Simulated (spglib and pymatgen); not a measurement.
Na(TeMo)3: hexagonal, a = 9.4005 Å, b = 9.4005 Å, c = 4.5974 Å, α = 90.00°, β = 90.00°, γ = 120.00°.

Give the spacings of the planes (203) and (2 -1 2) and the angle between them.

d(203) = 1.434 Å, d(2 -1 2) = 2.065 Å, angle between normals 12.9°; both lie in the zone [3 2 -2].

Give the spacings of the planes (0 3 -1) and (332) and the angle between them.

d(0 3 -1) = 2.337 Å, d(332) = 1.295 Å, angle between normals 70.7°; both lie in the zone [3 -1 -3].

Compute d for (310) and (-2 -1 3) and their interplanar angle.

d(310) = 2.258 Å, d(-2 -1 3) = 1.372 Å, angle between normals 116.4°; both lie in the zone [3 -9 -1].

Structure: Materials Project mp-976892, relaxed with DFT. (spglib and pymatgen; tolerance 0.01 Å.)
